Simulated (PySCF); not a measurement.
Gas-phase reaction: 2 SiCl3OH + Si3O3 + 2 HO2 ⇌ 2 SiO(OH)2 + 3 SiOCl2

Computed with PySCF and rigid-rotor harmonic-oscillator thermochemistry at 1 bar. † marks an energy on the PBE0/def2-TZVP geometry and frequencies; other levels use their own. 6-31G* has spherical d functions here. Open shells (unrestricted): HO2 (multiplicity 2); the rest are closed-shell singlets. SiCl3OH, Si3O3, SiO(OH)2, SiOCl2: computed as isolated molecules; such fragments, hydroxides, amides, oligomers or adducts are transient or little studied in the gas.

PBE/def2-TZVP† gives ΔH°(298 K) = -563 kJ.

Problem. What do PBE0/def2-QZVP†, PBE0/def2-SVP†, HF/6-31G* give?

Solution. PBE0/def2-QZVP†: -532 kJ; PBE0/def2-SVP†: -387 kJ; HF/6-31G*: -276 kJ. For scale, ΔH°(298 K) is -563 kJ at this level, -510 kJ at ωB97M-V/def2-TZVP†, and runs from -1355 to -276 kJ over the 20 levels computed.
